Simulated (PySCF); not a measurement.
C₄H₉O, SMILES [CH2]CCCO, multiplicity 2. Atoms are numbered in the order given.

```xyz
14

C     -1.9740     0.2942     0.9190
C     -1.4581    -0.3217    -0.3334
C      0.0303    -0.6813    -0.2873
C      0.9373     0.5378    -0.1702
O      2.3084     0.2048    -0.1852
H     -1.5938    -0.0338     1.8925
H     -2.8492     0.9491     0.9109
H     -1.6522     0.3463    -1.1940
H     -2.0317    -1.2468    -0.5631
H      0.2156    -1.3529     0.5746
H      0.3193    -1.2462    -1.1900
H      0.6617     1.1232     0.7332
H      0.7733     1.2038    -1.0351
H      2.4760    -0.3552     0.5839
```
Charge 0, spin multiplicity 2.

The structure is a stationary point at r2SCAN-D4/def2-SVP. The isomer is the one that the SMILES or the coordinates give; other isomers of the formula were not compared. The values are those of a single conformer.

Two levels are set side by side: PBE/pcH-1 (PySCF) and PBE0/pcH-1 (PySCF). Contact hyperfine couplings, same geometry. Differences are taken from unrounded values.

| quantity | PBE0 | PBE | PBE minus PBE0 |
|---|---|---|---|
| A(iso) of 13C, atom C1 (MHz) | 101.7 | 84.3 | -17.3 |
| A(iso) of 13C, atom C2 (MHz) | -37.6 | -31.7 | 5.9 |
| A(iso) of 13C, atom C3 (MHz) | 14.2 | 12.8 | -1.5 |
| A(iso) of 13C, atom C4 (MHz) | -0.8 | -0.7 | 0.1 |
| A(iso) of 17O, atom O5 (MHz) | -0.4 | -0.5 | -0.1 |
| A(iso) of 1H, atom H6 (MHz) | -68.3 | -58.7 | 9.6 |
| A(iso) of 1H, atom H7 (MHz) | -69.8 | -60.1 | 9.8 |
| A(iso) of 1H, atom H8 (MHz) | 37.4 | 38.3 | 1.0 |
| A(iso) of 1H, atom H9 (MHz) | 155.2 | 163.6 | 8.4 |
| A(iso) of 1H, atom H10 (MHz) | -2.2 | -1.9 | 0.4 |
| A(iso) of 1H, atom H11 (MHz) | -3.0 | -2.7 | 0.4 |
| A(iso) of 1H, atom H12 (MHz) | 3.7 | 6.1 | 2.4 |
| A(iso) of 1H, atom H13 (MHz) | 0.5 | 0.7 | 0.2 |
| A(iso) of 1H, atom H14 (MHz) | -0.1 | -0.2 | -0.1 |

Rough cost on one machine, each run with all the roots and properties that it gave: PBE0 against PBE within a factor of 2.
